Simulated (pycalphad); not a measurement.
All values are pycalphad results on the COST 507 light-alloy database (1999) (1 atm), not direct measurements. The data set is of 1999 and partly superseded.

Molar enthalpy of Al-0.41Sn (at.%) in equilibrium (SER reference):

```tsv
T (K)	H (kJ/mol)	phases
1100	34.20	LIQUID
1060	32.93	LIQUID
1020	31.66	LIQUID
980	30.39	LIQUID
940	29.12	LIQUID
900	17.56	FCC_A1 + LIQUID
860	15.89	FCC_A1 + LIQUID
820	14.58	FCC_A1 + LIQUID
780	13.32	FCC_A1 + LIQUID
740	12.09	FCC_A1 + LIQUID
700	10.89	FCC_A1 + LIQUID
660	9.72	FCC_A1 + LIQUID
620	8.56	FCC_A1 + LIQUID
580	7.43	FCC_A1 + LIQUID
540	6.32	FCC_A1 + LIQUID
500	5.20	FCC_A1 + BCT_A5
460	4.13	FCC_A1 + BCT_A5
420	3.08	FCC_A1 + BCT_A5
380	2.04	FCC_A1 + BCT_A5
```

Cooling from 940 K to 500 K, across the freezing range, releases 23.9 kJ/mol, or 874 J/g. The slope is 32 J/(mol K) in the liquid and 27 J/(mol K) just below the solidus, where it includes any heat of precipitation. Liquidus 931 K, solidus 502 K. Changes were sought between steps of 40 K, so a narrower field can be missed.

FCC_A1 is fcc; BCT_A5 is bct (Sn).
